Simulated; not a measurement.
**Worked sum: energy of one form of SrTaNO2 over another**

Subject: the energy of one form of SrTaNO2 over another. The value is E(A) − E(B), in meV per atom.

A: SrTaNO2 (I4/mcm), 10 atoms in the cell; this is a cell whose start was taken from, or built on, an entry of a structure database, and that this text hasn't matched to a measured one.
```
SrTaNO2
1.0
    5.65826     0.00000     0.00000
    0.00000     5.65826     0.00000
   -2.82913    -2.82913     4.12384
Sr Ta N O
2 2 2 4
Direct
  0.25000   0.75000   0.50000
  0.75000   0.25000   0.50000
  0.50000   0.50000   0.00000
  0.00000   0.00000   0.00000
  0.25000   0.25000   0.50000
  0.75000   0.75000   0.50000
  0.79821   0.29821   0.00000
  0.20179   0.70179   0.00000
  0.29821   0.20179   0.00000
  0.70179   0.79821   0.00000
```

B: SrTaNO2 (Pmm2), 5 atoms in the cell; this is a cell whose start was taken from, or built on, an entry of a structure database, and that this text hasn't matched to a measured one.
```yaml
crystal:
  lattice:
    - [-4.04155, 0.00000, 0.00000]
    - [0.00000, 0.00000, -4.07401]
    - [0.00000, -4.08487, 0.00000]
  atoms:
    - { symbol: Sr, position: [0.00000, 0.97550, 0.00000] }
    - { symbol: Ta, position: [0.50000, 0.48598, 0.50000] }
    - { symbol: N, position: [0.50000, 0.51881, 0.00000] }
    - { symbol: O, position: [0.00000, 0.51281, 0.50000] }
    - { symbol: O, position: [0.50000, 0.00691, 0.50000] }
```

The program with PAW potentials; structures come from PBE relaxations, nuclei static, no net charge. The program runs with its default PAW set. Other levels take these structures. The lattices are those relaxed with PBE, so at other levels the solids can be strained. The PAW files were made for PBE and serve at the other functionals too. Space groups of crystals are read within 0.01 Å. The runs are scalar-relativistic, without spin-orbit coupling.

Total energies of the cells in eV, at zero smearing width. They compare only within one column; the weights balance every element.

| cell | atoms | weight | LDA |
|---|---|---|---|
| A: SrTaNO2 (I4/mcm) | 10 | +1 | -29237.41755 |
| B: SrTaNO2 (Pmm2) | 5 | −2 | -14618.56877 |

LDA: (-29237.41755) − 2 × (-14618.56877) = -0.280 eV; dividing by 10 atoms gives -28 meV/atom.

What follows from the LDA value: Against the thermal energy at 300 K, k_BT = 25.9 meV, the difference of 28.0 meV per atom is 1.1 k_BT. To turn the order at 1000 K, where k_BT = 86.2 meV, the higher one would need 0.32 k_B per atom more entropy.
